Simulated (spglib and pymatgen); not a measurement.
A powder of Rb₂MgCl₄ is tetragonal.

Simulated powder pattern, Cu Kα1, λ = 1.54056 Å (kinematic, ideal powder, no thermal factors, no anomalous dispersion; the 18 strongest lines at most, above 1 %, up to 2θ = 90°):

| 2θ (°) | I/Imax (%) |
|---|---|
| 21.91 | 14 |
| 24.26 | 43 |
| 25.22 | 65 |
| 27.55 | 34 |
| 33.13 | 30 |
| 33.65 | 100 |
| 35.97 | 75 |
| 42.09 | 13 |
| 43.86 | 19 |
| 49.70 | 34 |
| 51.78 | 24 |
| 58.44 | 12 |
| 58.64 | 12 |
| 62.86 | 16 |
| 63.06 | 16 |
| 63.18 | 28 |
| 85.88 | 14 |
| 87.32 | 11 |

Problem. Assign Miller indices and find the cell.

Solution. Centring I, a = 4.9898 Å, b = 4.9898 Å, c = 16.2104 Å, α = 90.00°, β = 90.00°, γ = 90.00°. Lines: 21.91° (004), 24.26° (103), 25.22° (110), 27.55° (112), 33.13° (006), 33.65° (114), 35.97° (200), 42.09° (116), 43.86° (213), 49.70° (206), 51.78° (220), 58.44° (310), 58.64° (208), 62.86° (226), 63.06° (1 1 10), 63.18° (314), 85.88° (3 1 10), 87.32° (420). The structure behind the pattern has space group I4/mmm (No. 139); the lines alone need not fix it.

Structure: Materials Project mp-1025227, relaxed with DFT. Worked out with spglib and pymatgen to 0.01 Å.
